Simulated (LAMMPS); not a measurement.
Size series of Au (fcc), shape icosahedron, heated in steps.

All values are model results, not measurements: classical MD, pair style eam, the elements' _u3.eam files (universal-3 set of Foiles, Baskes and Daw), run in LAMMPS.

```
atoms  energy above bulk (eV/atom)
-----  ---------------------------
55                           0.487
309                          0.270
561                          0.222
923                          0.189
2057                         0.146
```

### Question
Fit a straight line, y = a + b x^(-1/3), to these rows (x is the first column, y the second) and predict the run at x = 147.

### Answer
Least squares gives a = -0.0018764 and b = 1.855. At x = 147 the fit predicts 0.350 eV/atom. The run itself gave 0.347 eV/atom, so the fit is 0.75 % high.

Caution (1 of the 6 runs): the potential energy dips on heating as the particle rearranges, so no melting point is read from it.
